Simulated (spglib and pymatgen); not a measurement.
```cif
data_O12Rb8Te4
_chemical_formula_sum 'Rb8 Te4 O12'
_space_group_name_H-M_alt 'C2/m'
_space_group_IT_number 12
_space_group_name_Hall '-C 2y'
_cell_length_a 11.64666
_cell_length_b 6.43607
_cell_length_c 7.51176
_cell_angle_alpha 90.000
_cell_angle_beta 94.942
_cell_angle_gamma 90.000
loop_
_space_group_symop_operation_xyz
  'x, y, z'
  '-x, -y, -z'
  '-x, y, -z'
  'x, -y, z'
  'x+1/2, y+1/2, z'
  '-x+1/2, -y+1/2, -z'
  '-x+1/2, y+1/2, -z'
  'x+1/2, -y+1/2, z'
loop_
_atom_site_label
_atom_site_type_symbol
_atom_site_symmetry_multiplicity
_atom_site_Wyckoff_symbol
_atom_site_fract_x
_atom_site_fract_y
_atom_site_fract_z
_atom_site_occupancy
Rb1 Rb 2 a 0.00000 0.00000 0.00000 1
Rb2 Rb 4 i 0.18158 0.50000 0.13667 1
Rb3 Rb 2 c 0.50000 0.50000 0.50000 1
Te1 Te 4 i 0.33781 0.00000 0.34446 1
O1 O 8 j 0.38776 0.22283 0.21403 1
O2 O 4 i 0.18178 0.00000 0.26956 1
```

Question: Describe the stacking of atomic layers parallel to (010) and the surface mesh of an ideal cut.

Answer: Surface mesh 7.512 Å × 11.647 Å, angle 94.9°, area 87.16 Å². The stacking repeats (up to a lateral shift) every 3.218 Å. Layers (atoms within 0.1 Å grouped), per mesh:

```tsv
layer	height (Å)	atoms	formal charge	gap to next (Å)
1	0.00	O2	-4	0.35
2	0.35	O2	-4	1.43
3	1.78	O2 Rb4 Te2	+8	1.43
```

With formal charges Rb +1, Te +4, O -2: the layers are charged, but a repeat unit that starts at layer 2 has no dipole, Tasker type II (non-polar for that cut).

Coordinates from mp-8248 of the Materials Project (computed, not measured). By spglib and pymatgen, symprec 0.01 Å.
